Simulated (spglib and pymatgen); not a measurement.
Space group Cmcm (No. 63); a = 4.442 Å, b = 11.108 Å, c = 7.557 Å, α = β = γ = 90.00°

```csv
atom,site,symmetry,x,y,z
Yb,4c,m2m,0.0000,0.4289,0.2500
Sn,8f,m..,0.0000,0.1400,0.0436
Pd,4c,m2m,0.0000,0.7025,0.2500
```

Task: How many optical modes are there at Γ, of which symmetry, and which show in IR and Raman spectra?

Result: Point group mmm, 8 atoms in the primitive cell, 24 modes. Γ = 4Ag + 3B1g + B2g + 4B3g + Au + 4B1u + 4B2u + 3B3u. Acoustic: B1u + B2u + B3u. IR active: 3B1u + 3B2u + 2B3u. Raman active: 4Ag + 3B1g + B2g + 4B3g. Silent: Au. (Labels as in phonopy's character tables, standard setting.)

Coordinates from mp-16641 of the Materials Project (computed, not measured). Analysis: spglib and pymatgen, 0.01 Å.
